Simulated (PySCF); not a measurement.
Gas-phase reaction: 2 SnCl2 + 3 H2 ⇌ 2 SnH3Cl + 2 Cl

Method: PySCF energies plus ideal-gas RRHO corrections (1 bar). † marks an energy on the PBE0/def2-TZVP geometry and frequencies. Open shells (unrestricted): Cl (multiplicity 2); the rest are closed-shell singlets. Spin-orbit splitting is ignored; it lowers the true energy and changes the entropy of Cl. Sn: scalar-relativistic def2 core potential, no spin-orbit coupling. SnH3Cl: computed as isolated molecules; such fragments, hydroxides, amides, oligomers or adducts are transient or little studied in the gas.

M06-2X/def2-TZVP† gives ΔH°(298 K) = 662 kJ.

### Question
What do HF/def2-TZVP†, PBE0/def2-QZVP†, ωB97X-V/def2-TZVP† give?

### Answer
HF/def2-TZVP†: 442 kJ; PBE0/def2-QZVP†: 625 kJ; ωB97X-V/def2-TZVP†: 600 kJ. For scale, ΔH°(298 K) is 662 kJ at this level, 628 kJ at ωB97M-V/def2-TZVP†, and runs from 442 to 816 kJ over the 18 levels computed.
